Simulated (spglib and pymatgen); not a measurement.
```yaml
crystal:
  lattice:
    - [0.00000, 3.74575, 3.74575]
    - [3.74575, 0.00000, 3.74575]
    - [3.74575, 3.74575, 0.00000]
  atoms:
    - { symbol: Y, position: [0.00000, 0.00000, 0.00000] }
    - { symbol: B, position: [0.50000, 0.16212, 0.50000] }
    - { symbol: B, position: [0.50000, 0.83788, 0.50000] }
    - { symbol: B, position: [0.16212, 0.50000, 0.50000] }
    - { symbol: B, position: [0.83788, 0.50000, 0.50000] }
    - { symbol: B, position: [0.16212, 0.50000, 0.83788] }
    - { symbol: B, position: [0.83788, 0.50000, 0.16212] }
    - { symbol: B, position: [0.50000, 0.16212, 0.83788] }
    - { symbol: B, position: [0.50000, 0.83788, 0.16212] }
    - { symbol: B, position: [0.50000, 0.50000, 0.16212] }
    - { symbol: B, position: [0.50000, 0.50000, 0.83788] }
    - { symbol: B, position: [0.83788, 0.16212, 0.50000] }
    - { symbol: B, position: [0.16212, 0.83788, 0.50000] }
```

Question: Give the reciprocal lattice vectors (with 2π) and the volume of the Brillouin zone.

Answer: rows in 1/Å:
```
-0.8387   0.8387   0.8387
 0.8387  -0.8387   0.8387
 0.8387   0.8387  -0.8387
```

Zone volume 2.360 Å⁻³.

Question: Reduce the Γ-centred 8×8×8 Monkhorst–Pack mesh by symmetry and time reversal: how many points are left?

Answer: 29 of 512.

Question: Which high-symmetry points and path would a band plot use?

Answer: This is not unique; one that fits is the path of Hinuma et al. (seekpath, lattice type cF2): Γ–X, X–U, K–Γ, Γ–L, L–W, W–X.

| point | k1 | k2 | k3 |
|---|---|---|---|
| Γ | 0.0000 | 0.0000 | 0.0000 |
| X | 0.5000 | 0.0000 | 0.5000 |
| U | 0.6250 | 0.2500 | 0.6250 |
| K | 0.3750 | 0.3750 | 0.7500 |
| L | 0.5000 | 0.5000 | 0.5000 |
| W | 0.5000 | 0.2500 | 0.7500 |

Coordinates from mp-7817 of the Materials Project (computed, not measured). By spglib and pymatgen, symprec 0.01 Å.
